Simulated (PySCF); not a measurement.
Gas-phase reaction: 3 NH₃ + c-Si₃H₆ + 2 SiN → 5 H₂SiNH

Method: PySCF energies (xtb for GFN2) plus ideal-gas RRHO corrections (1 bar). † marks an energy on the PBE0/def2-TZVP geometry and frequencies; other levels use their own. 6-31G* has spherical d functions here. Open shells (unrestricted): SiN (multiplicity 2); the rest are closed-shell singlets. GFN2 has no spin-polarisation term. B3LYP is the form with VWN-RPA correlation. c-Si₃H₆, H₂SiNH: computed as isolated molecules; such fragments, hydroxides, amides, oligomers or adducts are transient or little studied in the gas.

```tsv
level	ΔH°(298 K), kJ
B3LYP/6-31G*	(withheld)
B3LYP/def2-TZVP†	-277
GFN2-xTB	(withheld)
M06-2X/def2-TZVP†	-273
PBE/def2-TZVP†	(withheld)
PBE0/def2-QZVP†	-225
PBE0/def2-TZVP	(withheld)
LDA/def2-TZVP†	-285
ωB97X-V/def2-TZVP†	-272
```

Q: Fill in the missing entries.

A: 
- B3LYP/6-31G*, ΔH°(298 K), kJ: -234
- GFN2-xTB, ΔH°(298 K), kJ: -971
- PBE/def2-TZVP†, ΔH°(298 K), kJ: -234
- PBE0/def2-TZVP, ΔH°(298 K), kJ: -228
